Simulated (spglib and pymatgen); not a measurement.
An unreduced description of a crystal follows.

```cif
data_TaZn3
_chemical_formula_sum 'Ta1 Zn3'
_space_group_name_H-M_alt 'P 1'
_space_group_IT_number 1
_cell_length_a 5.50241
_cell_length_b 3.89079
_cell_length_c 6.73905
_cell_angle_alpha 54.736
_cell_angle_beta 90.000
_cell_angle_gamma 45.000
loop_
_space_group_symop_operation_xyz
  'x, y, z'
loop_
_atom_site_label
_atom_site_type_symbol
_atom_site_fract_x
_atom_site_fract_y
_atom_site_fract_z
_atom_site_occupancy
Ta1 Ta 0.88276 0.75601 0.49063 1
Zn1 Zn 0.88276 0.25601 0.99063 1
Zn2 Zn 0.38276 0.75601 0.49063 1
Zn3 Zn 0.38276 0.25601 0.99063 1
```

Determine the space group and list the independent atoms.

Cubic, point group m-3m, Pearson symbol cP4, Cu3Au type structure; the primitive cell holds 4 atoms. Sites, in one of the equivalent choices of origin:

Space group Pm-3m (No. 221); a = 3.8908 Å, b = 3.8908 Å, c = 3.8908 Å, α = 90.00°, β = 90.00°, γ = 90.00°

| atom | site | symmetry | x | y | z |
|---|---|---|---|---|---|
| Ta | 1a | m-3m | 0.0000 | 0.0000 | 0.0000 |
| Zn | 3c | 4/mm.m | 0.0000 | 0.5000 | 0.5000 |

Coordinates from mp-1187257 of the Materials Project (computed, not measured). Analysis: spglib and pymatgen, 0.01 Å.
